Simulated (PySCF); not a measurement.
Gas-phase reaction: 2 vinylsilane + 3 C3H8 ⇌ Si2C + 6 C2H6

Energies from PySCF, thermal terms from the rigid-rotor harmonic-oscillator model, ideal gas at 1 bar. † marks an energy on the PBE0/def2-TZVP geometry and frequencies; other levels use their own. MP2 freezes the core. 6-31G* has spherical d functions here. All species are closed-shell singlets. B3LYP is the form with VWN-RPA correlation. MP2 isn't extrapolated to the basis-set limit. Warning, point group unlike the PBE0 one: Si2C (B3LYP/6-31G*, HF/6-31G*).

```
level              ΔH°(298 K), kJ
-----------------  --------------
B3LYP/6-31G*                  [?]
B3LYP/def2-TZVP†              162
HF/6-31G*                     [?]
M06-2X/def2-TZVP†             [?]
MP2/def2-TZVPP†               180
PBE/def2-TZVP†                162
PBE0/def2-SVP†                197
```

Problem. Complete the blanks.

Solution. 
- B3LYP/6-31G*, ΔH°(298 K), kJ: 139
- HF/6-31G*, ΔH°(298 K), kJ: 185
- M06-2X/def2-TZVP†, ΔH°(298 K), kJ: 175
